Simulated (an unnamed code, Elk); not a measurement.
## How far do independent atoms describe Ti3Mo?

Structure refinements treat a crystal as free atoms side by side. For a made-up structure of Ti3Mo (cell and positions from a PBE relaxation) the runs below show what the calculated density changes in F(hkl).

Main program and level: Elk 11.2.3 (patched build); DFT, PBE, all-electron APW+lo, Dirac cores, scalar-relativistic bands, static density, no spin.

The structure was built from a prototype and need not be the compound's stable phase.

## (1) The starting structure

Symmetry: Amm2, No. 38, orthorhombic system. Conventional cell: a = 8.803 Å, b = 3.112 Å, c = 4.895 Å, α = 90.00°, β = 90.00°, γ = 90.00°. Nearest to Mo lie 4 Ti at 2.60 Å and 4 Mo at 2.90 Å. Ti has 2 Mo at 2.60 Å and 7 Ti at 2.86 to 2.98 Å nearest. Ti has 12 Ti at 2.86 to 3.11 Å nearest. Farther neighbours are not listed.

## (2) Ground state and structure factors

An all-electron density is needed, since X-rays see the cores too. Task 0 finds the density and task 195 Fourier-transforms it; tshift is off so that phases refer to the origin typed.

Contents of elk.in:

```
tasks
  0
  195

xctype
  20

spinpol
  .false.

rgkmax
  7.0

gmaxvr
  14.0

lmaxo
  7

lmaxapw
  8

swidth
  0.002

tshift
  .false.

ramdisk
  .false.

hmaxvr
  5.5

maxscl
  120

epspot
  1e-06

sppath
  './'

avec
  16.63597411590 0.00000000000 0.00000000000
  0.00000000000 2.94076210491 4.62554296221
  -0.00000000000 -2.94076210491 4.62554296221

atoms
  2
  'Mo.in'
  1
  0.5000000000 0.2786430594 0.2786430594   0.000000 0.000000 0.000000
  'Ti.in'
  3
  0.7360762615 0.7824803863 0.7824803863   0.000000 0.000000 0.000000
  0.2639237385 0.7824803863 0.7824803863   0.000000 0.000000 0.000000
  0.0000000000 0.1637961680 0.1637961680   0.000000 0.000000 0.000000

ngridk
  3 8 8
```

Started as:

```
$ OMP_NUM_THREADS=4 elk
```

Numbers of over 12 decimals in the logs are rounded to 6 here.

The log of the run:

```text
┌─────────────────────────┐
│ Elk code version 11.2.3 │
└─────────────────────────┘

All units are atomic (Hartree, Bohr, etc.)

┌─────────────────────────────────────────────────┐
│ Ground-state run starting from atomic densities │
└─────────────────────────────────────────────────┘

Lattice vectors :
   16.63597412       0.000000000       0.000000000
   0.000000000       2.940762105       4.625542962
  -0.000000000      -2.940762105       4.625542962

Reciprocal lattice vectors :
  0.3776866484      -0.000000000       0.000000000
  -0.000000000       1.068292008      0.6791835422
   0.000000000      -1.068292008      0.6791835422

Unit cell volume      :    452.5857170
Brillouin zone volume :   0.5480734459

Muffin-tin inner radius fraction :   0.1000000000E-01

Nuclei treated as point charges

Species : 1 (Mo)
 parameters loaded from : Mo.in
 name : molybdenum
 nuclear charge    :   -42.00000000
 electronic charge :    42.00000000
 atomic mass :    174887.9214
 muffin-tin radius :    2.525366493
 number of radial points in muffin-tin :   1193
 inner part over the whole radius :   0.9981532046E-02
 number on inner part of muffin-tin    :    848
 approximate nuclear radius :   0.8334154960E-04
 number of mesh points to nuclear radius :    420
 atomic positions (lattice), magnetic fields (Cartesian) :
  1 :   0.50000000  0.27864306  0.27864306    0.00000000  0.00000000  0.00000000

Species : 2 (Ti)
 parameters loaded from : Ti.in
 name : titanium
 nuclear charge    :   -22.00000000
 electronic charge :    22.00000000
 atomic mass :    87256.20317
 muffin-tin radius :    2.331107532
 number of radial points in muffin-tin :    993
 inner part over the whole radius :   0.9915992327E-02
 number on inner part of muffin-tin    :    698
 approximate nuclear radius :   0.6805665174E-04
 number of mesh points to nuclear radius :    325
 atomic positions (lattice), magnetic fields (Cartesian) :
  1 :   0.73607626  0.78248039  0.78248039    0.00000000  0.00000000  0.00000000
  2 :   0.26392374  0.78248039  0.78248039    0.00000000  0.00000000  0.00000000
  3 :   0.00000000  0.16379617  0.16379617    0.00000000  0.00000000  0.00000000

Total number of atoms per unit cell :    4
Total muffin-tin volume :    226.6454470
 ratio of muffin-tin to unit cell volume :   0.5007790536

Spin treatment :
 spin-unpolarised

Number of Bravais lattice symmetries :    8
Number of crystal symmetries         :    4
Crystal has no inversion symmetry
Complex Hermitian eigensolver will be used

k-point grid :      3     8     8
k-point offset :    0.000000000       0.000000000       0.000000000
k-point set is reduced with full crystal symmetry group
Total number of k-points :       72

Muffin-tin radius times maximum |G+k| :    7.000000000
 using average radius
Maximum |G+k| for APW functions       :    2.941581529
Maximum (1/2)|G+k|²                   :    4.326450946
Maximum |G| for potential and density :    14.00000000
Constant for pseudocharge density :    9
 order of it for each species :   16  16
 order of it for pair densities of each species (exact exchange by exxq0 0: 17) :   11   9
Radial integration step length :    1

G-vector grid sizes :     75    25    25
Number of G-vectors :    20967

Maximum angular momentum used for
 APW functions            :    8
 outer part of muffin-tin :    7
 inner part of muffin-tin :    2

Total nuclear charge    :   -108.0000000
Total core charge       :    58.00000000
Total valence charge    :    50.00000000
Total excess charge     :    0.000000000
Total electronic charge :    108.0000000

Effective Wigner radius, rₛ :    1.000144674

Number of empty states         :     16
Total number of valence states :     42
Total number of core states    :     58

Third-order local-orbitals added for an l without core states : T
Total number of local-orbitals :     72

Exchange-correlation functional :     20     0     0
 Perdew-Burke-Ernzerhof, Phys. Rev. Lett. 77, 3865 (1996)
 gradient requirement :    1
[...]
Madelung                    :     -7952.5214699955
 xc potential                :     -310.13195308436
 exchange                    :     -244.80154516425
 correlation                 :     -5.086888
 electron entropic           :    -0.18614899634848E-02
 total energy                :     -6611.8406599164

Density of states at Fermi energy :    140.3375487
 (states/Hartree/unit cell)

Estimated indirect band gap :   0.6226922511E-03
 from k-point 29 to k-point 57
Estimated direct band gap   :   0.1160466369E-02
 at k-point 17

Charges :
 core                        :    58.00000000
 valence                     :    50.00000000
 interstitial                :    7.492482098
 muffin-tins (core leakage)
  species : 1 (Mo)
   atom 1                    :    39.65765437     (  0.2772626111E-06)
  species : 2 (Ti)
   atom 1                    :    20.44266840     ( -0.2180308787E-06)
[...]
total in muffin-tins        :    100.5075179
 total calculated charge     :    108.0001819
 total charge                :    108.0000000
 error                       :   0.1819325019E-03

RMS change in Kohn-Sham potential (target) :   0.3246886669     (  0.1000000000E-05)
Absolute change in total energy (target)   :   0.2129350162     (  0.1000000000E-03)

[... loops 3 to 19 left out ...]

┌──────────────────┐
│ Loop number : 20 │
└──────────────────┘

Energies :
 Fermi                       :     0.326666
 sum of occupied eigenvalues :     -3900.3471397961
 electron kinetic            :      6784.2933168529
 core electron kinetic       :      6481.8507612089
 Coulomb                     :     -13144.816960950
 Coulomb potential           :     -10359.089809548
 nuclear-nuclear             :     -835.78368507722
 electron-nuclear            :     -14286.697842693
 Hartree                     :      1977.6645668200
 Madelung                    :     -7965.2720561756
 xc potential                :     -325.55064710055
 exchange                    :     -245.42087346434
 correlation                 :     -5.084072
 electron entropic           :    -0.20609343052110E-02
 total energy                :     -6611.0306508396

Density of states at Fermi energy :    160.0718123
 (states/Hartree/unit cell)

Estimated indirect band gap :   0.7443997987E-03
 from k-point 40 to k-point 60
Estimated direct band gap   :   0.5558199315E-02
 at k-point 60

Charges :
 core                        :    58.00000000
 valence                     :    50.00000000
 interstitial                :    6.848744494
 muffin-tins (core leakage)
  species : 1 (Mo)
[...]
species : 2 (Ti)
[...]
total in muffin-tins        :    101.1512555
 total calculated charge     :    108.0001756
 total charge                :    108.0000000
 error                       :   0.1755787432E-03

RMS change in Kohn-Sham potential (target) :   0.9319497853E-06 (  0.1000000000E-05)
Absolute change in total energy (target)   :   0.1855280061E-05 (  0.1000000000E-03)

Convergence targets achieved

┌──────────────────┐
│ Loop number : 21 │
└──────────────────┘

Energies :
 Fermi                       :     0.326666
 sum of occupied eigenvalues :     -3900.3471476637
 electron kinetic            :      6784.2933135644
 core electron kinetic       :      6481.8507544745
 Coulomb                     :     -13144.816961087
 Coulomb potential           :     -10359.089790610
 nuclear-nuclear             :     -835.78368507722
 electron-nuclear            :     -14286.697862843
 Hartree                     :      1977.6645868324
 Madelung                    :     -7965.2720657823
 xc potential                :     -325.55067061776
 exchange                    :     -245.42087343129
 correlation                 :     -5.084072
 electron entropic           :    -0.20609341164132E-02
 total energy                :     -6611.0306542176

Density of states at Fermi energy :    160.0717948
 (states/Hartree/unit cell)

Estimated indirect band gap :   0.7443913926E-03
 from k-point 40 to k-point 24
Estimated direct band gap   :   0.5558194072E-02
 at k-point 24

Charges :
 core                        :    58.00000000
 valence                     :    50.00000000
 interstitial                :    6.848744043
 muffin-tins (core leakage)
  species : 1 (Mo)
[...]
species : 2 (Ti)
   atom 1                    :    20.27713079     ( -0.2180635779E-06)
   atom 2                    :    20.27713079     ( -0.2180635779E-06)
   atom 3                    :    20.17659187     ( -0.2180720422E-06)
 total in muffin-tins        :    101.1512560
 total calculated charge     :    108.0001756
 total charge                :    108.0000000
 error                       :   0.1755783361E-03

┌──────────────────────────────┐
│ Self-consistent loop stopped │
└──────────────────────────────┘

Wrote STATE.OUT
```

Wall time 68 s (4 threads of AMD EPYC 7R13 (Zen 3), shared host); peak memory 0.19 GiB; 3.9 min of CPU time.

SFACRHO.OUT:

```text

h k l indices transformed by vhmat matrix:
   1.000000000       0.000000000       0.000000000    
   0.000000000       1.000000000       0.000000000    
   0.000000000       0.000000000       1.000000000    

      h      k      l  multipl.   |H|            Re(F)            Im(F)           |F|

      0      0      0      1   0.0000000       108.00000      0.86185999E-18   108.00000    
      1      0      0      2  0.37768665      -23.397979      0.62919769E-14   23.397979    
     -2      0      0      2  0.75537330       19.415542     -0.22802468E-13   19.415542    
     -3      0      0      2   1.1330599      -8.8048358     -0.94511976E-14   8.8048358    
      0      0     -1      2   1.2659139       8.9921582      -15.010563       17.497883    
      0      1      0      2   1.2659139       8.9921582       15.010563       17.497883    
      1      1      0      4   1.3210546       13.580127      -16.110221       21.070337    
     -1      0     -1      4   1.3210546       13.580127       16.110221       21.070337    
      0      1      1      1   1.3583671      -67.077359      -10.174575       67.844631    
      0     -1     -1      1   1.3583671      -67.077359       10.174575       67.844631    
      1      1      1      2   1.4098966       25.535105       26.178916       36.570168    
      1     -1     -1      2   1.4098966       25.535105      -26.178916       36.570168    
     -2      0     -1      4   1.4741529      -3.9245473      -73.683220       73.787662    
      2      0      1      4   1.4741529      -3.9245473       73.683220       73.787662    
      4      0      0      2   1.5107466       74.770518     -0.65941108E-13   74.770518    
     -2      1      1      2   1.5542683      -9.3232350       13.732083       16.597976    
     -2     -1     -1      2   1.5542683      -9.3232350      -13.732083       16.597976    
     -3     -1      0      4   1.6989299       14.299339       24.761730       28.593957
```

Elk indexes on the primitive cell of elk.in and gives |H| = 4π sin θ/λ in inverse bohr. Below, one row stands for each form hkl of the conventional cell (m members, Friedel mates merged), F is for one primitive cell and the density is static (no thermal factor). Free-atom factors are Waasmaier and Kirfel's, and R is Σm||F|−|F'||/Σm|F|.

```
hkl  m  sin θ/λ (Å⁻¹)  abs F, DFT  neutral atoms   diff.  abs of complex diff.
100  2          0.057      23.398         23.464  -0.066                 0.066
200  2          0.114      19.416         19.599  -0.184                 0.184
300  2          0.170       8.805          8.979  -0.174                 0.174
011  4          0.190      17.498         17.620  -0.122                 0.129
111  8          0.199      21.070         21.182  -0.111                 0.115
002  2          0.204      67.845         68.283  -0.438                 0.442
102  4          0.212      36.570         36.814  -0.243                 0.257
211  8          0.222      73.788         74.540  -0.752                 0.752
400  2          0.227      74.770         75.648  -0.877                 0.877
202  4          0.234      16.598         16.782  -0.184                 0.224
311  8          0.256      28.594         28.773  -0.179                 0.179
302  4          0.266      24.667         24.900  -0.233                 0.236
500  2          0.284      26.760         27.038  -0.278                 0.278
411  8          0.296      16.478         16.508  -0.030                 0.045
```

## (3) The highest occupied states alone

An energy window below the Fermi level keeps the highest occupied states, to see at which angles they scatter; shallow core shells can lie inside it and anion s states outside. No new self-consistency is needed.

Edit elk.in of step 2 so:

```diff
@@ -1,3 +1,2 @@
 tasks
-  0
   195
@@ -40,2 +39,5 @@
 
+wsfac
+  -0.224570 0.626670
+
 sppath
```

Started as:

```
$ OMP_NUM_THREADS=4 elk
```

The log of the run:

```text
┌─────────────────────────────────┐
│ Elk code version 11.2.3 started │
└─────────────────────────────────┘

Info(readinput): the functional depends on the density's gradient
 muffin-tin radial points multiplied by    2.00000
 (not where nrmtscf is given)

┌────────────────────┐
│ Current task : 195 │
└────────────────────┘
Info(checkmt): changed muffin-tin radius of species 1 (Mo) from   2.6000 to   2.5254
Info(checkmt): changed muffin-tin radius of species 2 (Ti) from   2.4000 to   2.3311

Info(sfacrho): density structure factors written to SFACRHO.OUT

 Energy window :  -0.2245700000      0.6266700000

┌──────────────────┐
│ Elk code stopped │
└──────────────────┘
```

Elapsed: 6.8 s, on 4 threads; peak memory 0.19 GiB; 11 s of CPU time.

States within 15 eV below the Fermi level hold 18.00 electrons; any levels below the window count with the cores. Their amplitudes can exceed the total, where window and core parts have opposite phase:

```
hkl  sin θ/λ (Å⁻¹)  abs F, window  abs F, all
100          0.057          2.424      23.398
200          0.114          1.399      19.416
300          0.170          0.106       8.805
011          0.190          0.701      17.498
111          0.199          0.765      21.070
002          0.204          2.928      67.845
102          0.212          1.306      36.570
211          0.222          2.562      73.788
400          0.227          2.384      74.770
202          0.234          0.632      16.598
```

(Part 1 of 2 ends here.)

[Logs are printed without paths, hosts, clocks, repeated set-up lines and the standing remarks that a program may print on its own settings, such as how far it seeks lower states.]

[Hosts, paths, dates, database ids (printed as entryN), source tags and the programs' standing remarks are cut or masked in the printed files.]
